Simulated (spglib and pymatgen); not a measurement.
## Cr$_{3}$AsC in Cmcm

Space group Cmcm (No. 63); a = 2.978 Å, b = 10.251 Å, c = 7.466 Å, α = 90.00°, β = 90.00°, γ = 90.00°

```json
[
 {"atom": "Cr", "site": "8f", "symmetry": "m..", "x": "0.0000", "y": "0.6230", "z": "0.0519"},
 {"atom": "Cr", "site": "4c", "symmetry": "m2m", "x": "0.0000", "y": "0.0390", "z": "0.7500"},
 {"atom": "As", "site": "4c", "symmetry": "m2m", "x": "0.0000", "y": "0.2623", "z": "0.2500"},
 {"atom": "C", "site": "4a", "symmetry": "2/m..", "x": "0.0000", "y": "0.0000", "z": "0.0000"}
]
```

The cell is strained by +3 % along [110]; perpendicular directions and fractional coordinates are kept.

**Question.** Which space group has the crystal after this change?

**Answer.** Monoclinic, point group 2/m (order 4, from 8), Pearson symbol mP10. (No energy is implied.) Sites in one of the equivalent settings:

Space group P2₁/m (No. 11); a = 2.985 Å, b = 7.466 Å, c = 5.452 Å, α = γ = 90.00°, β = 104.98°

```json
[
 {"atom": "Cr", "site": "4f", "symmetry": "1", "x": "0.3770", "y": "0.0519", "z": "0.7540"},
 {"atom": "Cr", "site": "2e", "symmetry": "m", "x": "0.0390", "y": "0.2500", "z": "0.0780"},
 {"atom": "As", "site": "2e", "symmetry": "m", "x": "0.7377", "y": "0.2500", "z": "0.4754"},
 {"atom": "C", "site": "2a", "symmetry": "-1", "x": "0.0000", "y": "0.0000", "z": "0.0000"}
]
```

Coordinates from mp-1079324 of the Materials Project (computed, not measured). Analysis: spglib and pymatgen, 0.01 Å.
